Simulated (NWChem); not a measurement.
C3H4ClF; SMILES C(/Cl)=C(\F)C

```xyz
9

C     -1.4229     1.0358     0.0000
C      0.0465     0.8573     0.0000
F      0.7255     2.0106     0.0000
C      0.7597    -0.2726     0.0000
Cl     0.0498    -1.8412     0.0000
H     -1.7336     1.6096     0.8876
H     -1.9339     0.0662     0.0000
H     -1.7336     1.6096    -0.8876
H      1.8504    -0.2483     0.0000
```
Atoms are numbered in this order, from 1.

All runs: NWChem. Pople sets run with spherical d functions. STO-3G and 3-21G are far too small for this property and stand as cheap habits. The geometry was optimised at PBE0/def2-SVP. B3LYP is NWChem's, with the RPA form of VWN correlation. Field at 589 nm.

### Question
Order these by “isotropic polarisability (bohr³)”, lowest first: B3LYP/aug-cc-pVDZ; B3LYP/def2-SVP; B3LYP/STO-3G.

### Answer
B3LYP/STO-3G (22.4), B3LYP/def2-SVP (42.7), B3LYP/aug-cc-pVDZ (55.5)
